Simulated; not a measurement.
Unnamed-code run on Pb2SeS (P4/mmm, 4 atoms in the cell): self-consistent single point

Level of theory: HSE06, default PAW files made with PBE (plane waves; the unnamed code).

The input file:

Input for the unnamed code:
```yaml
# Pb2SeS
crystal:
  lattice:
    - [4.223649, 0.000000, 0.000000]
    - [0.000000, 4.223649, 0.000000]
    - [0.000000, 0.000000, 5.988249]
  atoms:
    - { symbol: Pb, position: [0.000000, 0.000000, 0.000000] }
    - { symbol: Pb, position: [0.500000, 0.500000, 0.500000] }
    - { symbol: Se, position: [0.500000, 0.500000, 0.000000] }
    - { symbol: S, position: [0.000000, 0.000000, 0.500000] }
basis:
  ecutwfc: 420.0
kpoints:
  mp_grid: { grid: [4, 4, 3] }
hamiltonian:
  xc: hse06
  pseudopotentials: { kind: paw }
scf:
  occupations: { method: gaussian, width: 0.01 }
output:
  forces: true
  eigenvalues: true
  stress: true
```

Output, abridged:

```
WARN output.stress: scf.convergence.dr2_threshold = 1e-7 eV (the SCF's general default) is looser than the 4e-10 eV advised for a printed stress (1e-10 eV for …
WARN output.stress: scf.exx.energy_threshold = 1e-6 eV is looser than the 4e-8 eV advised for a stress under a hybrid functional (1e-8 eV for each atom of the …
WARN dft: RAYON_NUM_THREADS=1 ignored (pool sized by the plan → 1); use --threads N
Pseudopotentials: kind: paw
Pseudopotential: Pb, paw, valence charge 14
Pseudopotential: Se, paw, valence charge 16
Pseudopotential: S, paw, valence charge 6
Crystal: 4 atoms, lattice volume = 106.826 Å³
Basis set: ecut = 420 eV, 2073 PW (Γ), exchange–correlation on 60×60×90 points (8 copies of the dense FFT grid, shifted against one another)
Bands: 30, of which v1, the nominal top of the filled ones, is band 25 counted from 1 (24 counted from 0)
Symmetry: 16 space group operations
Space group: P4/mmm (ITA 123), of the structure as read, at distance tolerance 4.7e-5 Å
k-points: 12 of 48
PAW frozen core: Pb, regenerated for the run's functional, and the local potential with it
PAW frozen core: Se, regenerated for the run's functional, and the local potential with it
PAW frozen core: S, regenerated for the run's functional, and the local potential with it
Initial density: superposition of atomic densities (neutral atoms: chi_scale 0, normalization atom), corrected by the library's trained network
Initial wavefunctions: pseudopotential atomic-orbital guess
Eigensolver: davidson
Functional: x = pbe(κ = 0.804, μ = 0.2195149727645171), c = pbe(β = 0.06672455060314922), warm-up for x = pbe(κ = 0.804, μ = 0.2195149727645171) + 0.25 (exact − pbe) at short range (hse, ω = 0.20786987370883472 Å⁻¹), c = pbe(β = [...]
   [... inner SCF lines left out ...]
SCF 1 stopped early in 3 iterations: F = -30186.100364 eV  dr2 = 9.83e-6
Functional: x = pbe(κ = 0.804, μ = 0.2195149727645171) + 0.25 (exact − pbe) at short range (hse, ω = 0.20786987370883472 Å⁻¹), c = pbe(β = 0.06672455060314922); HSE06 as pw.x's `hse` composes it (authors' and Libxc's form: `xc: wpbeh`)
Exchange kernel: α = 0.2500, screened, ω = 0.2079 Å⁻¹, Wigner–Seitz truncation, v(0) = 1040.1094 eV·Å³, q-mesh 4×4×3, nearest image of the exchange supercell L = 16.89 Å, pair-density grid 20×20×27, without the augmentation charges, whose exchange [...]
SCF 2 stopped early in 6 iterations: F = -30195.382159 eV  dr2 = 6.52e-6
hybrid outer 1: dexx = +1.257e-2 eV, tail = 7.11e-5 eV
Exchange kernel: α = 0.2500, screened, ω = 0.2079 Å⁻¹, Wigner–Seitz truncation, v(0) = 1040.1094 eV·Å³, q-mesh 4×4×3, nearest image of the exchange supercell L = 16.89 Å, pair-density grid 20×20×27, without the augmentation charges, whose exchange [...]
SCF 3 converged in 6 iterations: F = -30195.382028 eV  dr2 = 1.34e-9
hybrid outer 2: dexx = +6.039e-7 eV, tail = 2.00e-8 eV, Δε = 2.03e-3 eV (about 5.63e-5 eV left of the loop's levels)
hybrid SCF converged: 2 outer / 12 inner (+3 warm-up), last move |dexx| = 6.04e-7 eV, tail = 2.00e-8 eV
Stability not checked (fock_operator)
Free energy (F): -30195.382028 eV
Frozen-core exchange: fock
Harris-Foulkes:  -30195.382028 eV  (|F-HF|=1.27e-10)
Internal energy: -30195.382028 eV  (E = F + TS)
E sigma→0 (E₀):  -30195.382028 eV
Fermi energy:    9.275934 eV
--- Per-component energies (eV) ---
  E_band       = -569.237074
  E_kinetic    = 799.174815
  E_local      = -4922.796241  (includes V_loc(G=0)·N_el)
  E_nonlocal   = 131.794124
  E_hartree    = 2214.360804
  E_xc         = -514.764633
  E_vxc        = -362.431479  (∫ρ·V_xc dr)
  E_exx        = -142.259748  (= α·E_x^exact, valence–valence)
  E_paw        = -23315.643113  (= ΣΔE_a)
  E_vpaw       = -359.180552  (= ΣTr[D̂ρ^β])
  E_aug_tail   = -0.000582  (compensation charges beyond the density's cutoff)
  E_ewald      = -4444.744947
  E_core_change = -0.502505  (= ΣΔE_core)
  E_smearing   = -0.000000  (= −TS)
  E_closure    = -0.000001  (closes the sum)
  Σ components = -30195.382028   (vs F -30195.382028, Δ=0.00e0)
--- Forces (eV/Å), atoms counted from 1 ---
  atom   1  Pb    -0.00000000    -0.00000000     0.00000000
   [... zero for the other atoms too ...]
  max |Σ_I F_I| component: 3.98e-29 eV/Å
--- Stress (GPa, compression-positive) ---
        3.564941       0.000000       0.000000
        0.000000       3.564941       0.000000
        0.000000       0.000000       1.004054
  P = ⅓ Tr σ = 2.7113 GPa (27.113 kbar)
  The stress holds the Pulay correction. Without it, at fixed plane waves, as pw.x and ABINIT print it: P = 2.6966 GPa
--- Band table (eV; the first three rows and the last of 12) ---
  k-point 0: bands = ["-42.4703", "-42.4638", "-42.4638", "-42.4633", "-42.4584", "-9.9685", "-9.8251", "-9.8149", "-9.7902", "-9.7873", "-9.7873", "-9.7849", "-9.7606", "-9.7277", "-9.7277", "-6.4689", "-4.6108", "1.0359", "2.4052", "2.9246", [...]
  k-point 1: bands = ["-42.4703", "-42.4638", "-42.4638", "-42.4633", "-42.4584", "-9.9110", "-9.8223", "-9.8180", "-9.8129", "-9.7877", "-9.7752", "-9.7752", "-9.7625", "-9.7415", "-9.7415", "-6.1573", "-5.1625", "0.7343", "1.4729", "5.1877", [...]
  k-point 2: bands = ["-42.4703", "-42.4638", "-42.4638", "-42.4633", "-42.4584", "-9.9227", "-9.8333", "-9.8098", "-9.7949", "-9.7875", "-9.7789", "-9.7781", "-9.7671", "-9.7434", "-9.7347", "-6.1022", "-4.6244", "0.0821", "1.1866", "3.3935", [...]
  k-point 11: bands = ["-42.4703", "-42.4638", "-42.4638", "-42.4634", "-42.4583", "-9.9838", "-9.9006", "-9.7928", "-9.7928", "-9.7857", "-9.7850", "-9.7497", "-9.7485", "-9.7485", "-9.7212", "-4.7812", "-4.4303", "0.3090", "0.3389", "3.2960", [...]
```

The run converged, with 15 iterations in all over 3 SCF loops.

The starting cell comes from a database of computed structures (which also holds hypothetical and non-ambient phases and stackings), without a prior relaxation at this level. Its lattice was rescaled by a random factor within 2.5 % of one. Spin-orbit coupling is off. The unnamed code's pressure includes its estimate of the finite-basis (Pulay) stress.

Cost on one core of a shared machine: roughly 2 min.
